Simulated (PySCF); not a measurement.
Gas-phase reaction: 2 SiH4 + C4H8 (isobutene) ⇌ 2 ethylsilane

Energies from PySCF, thermal terms from the rigid-rotor harmonic-oscillator model, ideal gas at 1 bar. † marks an energy on the PBE0/def2-TZVP geometry and frequencies; other levels use their own. MP2 and CCSD(T) freeze the core. 6-31G* has spherical d functions here. All species are closed-shell singlets. B3LYP is the form with VWN-RPA correlation. MP2 isn't extrapolated to the basis-set limit; its ΔH°(298 K) is -113.0 kJ in def2-SVP and -122.8 kJ in def2-TZVPP. CCSD(T) isn't extrapolated to the basis-set limit. The harmonic model lacks anharmonicity and excited electronic states, which grow with temperature; levels with a mode under 35 cm⁻¹ are left out. Internal rotation in C4H8 (isobutene), ethylsilane is treated as a harmonic vibration of one conformer, which makes the entropy rough.

ΔH° and ΔS° at 298 K: B3LYP/6-31G* -102 kJ, -103 J/K; BLYP/def2-TZVP† -81 kJ, -103 J/K; CCSD(T)/def2-SVP† -99 kJ, -103 J/K; HF/def2-TZVP† -86 kJ, -103 J/K; MP2/def2-SVP† -113 kJ, -103 J/K; MP2/def2-TZVPP† -123 kJ, -103 J/K.

Question: With the heat capacities included, give log10 K (1 bar) at 500, 1000, 1600, 1800, 2500 K from B3LYP/6-31G*, BLYP/def2-TZVP†, CCSD(T)/def2-SVP†, HF/def2-TZVP†, MP2/def2-SVP†, MP2/def2-TZVPP†.

Answer: 
| T (K) | B3LYP/6-31G* | BLYP/def2-TZVP† | CCSD(T)/def2-SVP† | HF/def2-TZVP† | MP2/def2-SVP† | MP2/def2-TZVPP† |
|---|---|---|---|---|---|---|
| 500 | 5.3 | 3.1 | 5.0 | 3.7 | 6.4 | 7.5 |
| 1000 | 0.1 | -1.0 | -0.1 | -0.7 | 0.7 | 1.2 |
| 1600 | -1.8 | -2.4 | -1.8 | -2.3 | -1.4 | -1.1 |
| 1800 | -2.1 | -2.7 | -2.1 | -2.5 | -1.8 | -1.5 |
| 2500 | -2.8 | -3.2 | -2.8 | -3.1 | -2.5 | -2.3 |
